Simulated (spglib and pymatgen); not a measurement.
**KPr(WO4)2 structure problem**

Data:

```yaml
crystal:
  lattice:
    - [5.20629, -5.50014, 0.00000]
    - [5.20629, 5.50014, 0.00000]
    - [-4.46882, 0.00000, 6.18161]
  atoms:
    - { symbol: K, position: [0.69010, 0.69010, 0.52770] }
    - { symbol: K, position: [0.30990, 0.30990, 0.47230] }
    - { symbol: Pr, position: [0.30020, 0.69980, 0.00000] }
    - { symbol: Pr, position: [0.69980, 0.30020, 0.00000] }
    - { symbol: W, position: [0.20470, 0.20470, 0.94370] }
    - { symbol: W, position: [0.79530, 0.79530, 0.05630] }
    - { symbol: W, position: [0.16070, 0.83930, 0.50000] }
    - { symbol: W, position: [0.83930, 0.16070, 0.50000] }
    - { symbol: O, position: [0.09470, 0.34530, 0.74010] }
    - { symbol: O, position: [0.90530, 0.65470, 0.25990] }
    - { symbol: O, position: [0.65470, 0.90530, 0.25990] }
    - { symbol: O, position: [0.34530, 0.09470, 0.74010] }
    - { symbol: O, position: [0.21470, 0.69290, 0.64540] }
    - { symbol: O, position: [0.78530, 0.30710, 0.35460] }
    - { symbol: O, position: [0.30710, 0.78530, 0.35460] }
    - { symbol: O, position: [0.69290, 0.21470, 0.64540] }
    - { symbol: O, position: [0.95860, 0.70580, 0.93630] }
    - { symbol: O, position: [0.04140, 0.29420, 0.06370] }
    - { symbol: O, position: [0.29420, 0.04140, 0.06370] }
    - { symbol: O, position: [0.70580, 0.95860, 0.93630] }
    - { symbol: O, position: [0.98380, 0.98380, 0.65580] }
    - { symbol: O, position: [0.01620, 0.01620, 0.34420] }
    - { symbol: O, position: [0.57340, 0.57340, 0.88990] }
    - { symbol: O, position: [0.42660, 0.42660, 0.11010] }
```

### Question
Reduce this cell to its standard setting and name the space group.

### Answer
Monoclinic, point group 2/m, Pearson symbol mS48; the primitive cell holds 24 atoms. Sites, in one of the equivalent choices of origin:

Space group C2/m (No. 12); a = 10.4126 Å, b = 11.0003 Å, c = 7.6278 Å, α = 90.00°, β = 125.86°, γ = 90.00°

| atom | site | symmetry | x | y | z |
|---|---|---|---|---|---|
| K | 4i | m | 0.3099 | 0.0000 | 0.4723 |
| Pr | 4g | 2 | 0.0000 | 0.3002 | 0.0000 |
| W | 4i | m | 0.2953 | 0.5000 | 0.0563 |
| W | 4h | 2 | 0.5000 | 0.3393 | 0.5000 |
| O | 8j | 1 | 0.2800 | 0.3747 | 0.2599 |
| O | 8j | 1 | 0.0462 | 0.2609 | 0.3546 |
| O | 8j | 1 | 0.1678 | 0.1264 | 0.0637 |
| O | 4i | m | 0.0162 | 0.0000 | 0.3442 |
| O | 4i | m | 0.4266 | 0.0000 | 0.1101 |

The structure is the DFT-relaxed one (GGA, GGA+U or r2SCAN) of Materials Project entry mp-1211425. Analysis: spglib and pymatgen, 0.01 Å.
